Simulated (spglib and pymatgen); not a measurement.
Simulated powder pattern, Cu Kα1, λ = 1.54056 Å (kinematic, ideal powder, no thermal factors, no anomalous dispersion; the 14 strongest lines at most, above 1 %, up to 2θ = 90°):

```csv
2θ (°),I/Imax (%)
28.56,32
28.74,9.5
30.74,19
32.49,9.9
34.44,12
39.29,72
40.96,100
43.92,40
59.13,13
59.51,13
67.05,27
70.25,13
73.66,23
78.54,17
```

Problem. To which candidate does the pattern belong?
A) Al3(BRu2)2, P4/mmm (No. 123), a = b = 8.4822 Å, c = 2.9311 Å, α = β = γ = 90.00°
B) Ta5Ga3B, P6₃/mcm (No. 193), a = b = 7.7379 Å, c = 5.3089 Å, α = β = 90.00°, γ = 120.00°
C) Sc2B4Ru5, Pbam (No. 55), a = 8.5006 Å, b = 10.0229 Å, c = 2.9904 Å, α = β = γ = 90.00°
D) Ta7(B4Ru3)2, P6/m (No. 175), a = b = 9.5393 Å, c = 3.1040 Å, α = β = 90.00°, γ = 120.00°

Solution. D, Ta7(B4Ru3)2, P6/m (No. 175), a = b = 9.5393 Å, c = 3.1040 Å, α = β = 90.00°, γ = 120.00°

Other candidates: Ta5Ga3B, DFT-relaxed, Materials Project mp-1208348; Al3(BRu2)2, DFT-relaxed, Materials Project mp-541849; Sc2B4Ru5, DFT-relaxed, Materials Project mp-1209048.

Coordinates from mp-1191981 of the Materials Project (computed, not measured). Analysis: spglib and pymatgen, 0.01 Å.
